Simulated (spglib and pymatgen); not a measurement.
DyBRh3 structure problem

Space group Pm-3m (No. 221); a = b = c = 4.1730 Å, α = β = γ = 90.00°

```
atom  site  symmetry       x       y       z
----  ----  --------  ------  ------  ------
Dy      1a      m-3m  0.0000  0.0000  0.0000
B       1b      m-3m  0.5000  0.5000  0.5000
Rh      3c    4/mm.m  0.0000  0.5000  0.5000
```

### Question
Which reflections appear in the electron diffraction pattern down [112]?

### Answer
one of each Friedel pair, out to 0.83 1/Å (kinematic intensities, thin crystal, no double diffraction; above 0.5 % of the strongest):

```tsv
hkl	g (1/Å)	d (Å)	I (%)
1 -1 0	0.339	2.951	2.2
1 1 -1	0.415	2.409	100
2 -2 0	0.678	1.475	53
3 -1 -1	0.795	1.258	31
1 -3 1	0.795	1.258	31
2 2 -2	0.830	1.205	33
```

Coordinates from mp-3183 of the Materials Project (computed, not measured). Worked out with spglib and pymatgen to 0.01 Å.
